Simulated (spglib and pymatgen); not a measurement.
Simulated powder pattern, Cu Kα, λ = 1.54184 Å (kinematic, ideal powder, no thermal factors, no anomalous dispersion; the 14 strongest lines at most, above 1 %, up to 2θ = 90°):

```csv
2θ (°),I/Imax (%)
22.76,24
26.33,22
37.59,46
44.39,100
46.48,26
59.53,5.9
61.24,9.7
67.83,16
72.57,30
80.23,20
84.73,5.1
86.22,5.1
```

Task: To which candidate does the pattern belong?
(A) NiSn2Au, P-3m1 (No. 164), a = b = 4.1239 Å, c = 5.3125 Å, α = β = 90.00°, γ = 120.00°
(B) Sc(SiNi)2, I4/mmm (No. 139), a = b = 3.8054 Å, c = 9.4903 Å, α = β = γ = 90.00°
(C) ErNi4Au, F-43m (No. 216), a = b = c = 6.8693 Å, α = β = γ = 90.00°
(D) ScNi4Au, F-43m (No. 216), a = b = c = 6.7685 Å, α = β = γ = 90.00°

Result: D, ScNi4Au, F-43m (No. 216), a = b = c = 6.7685 Å, α = β = γ = 90.00°

Other candidates: ErNi4Au, DFT-relaxed, Materials Project mp-1025001; Sc(SiNi)2, DFT-relaxed, Materials Project mp-3587; NiSn2Au, DFT-relaxed, Materials Project mp-1206638.

Structure: Materials Project mp-1072255, relaxed with DFT. Analysis: spglib and pymatgen, 0.01 Å.
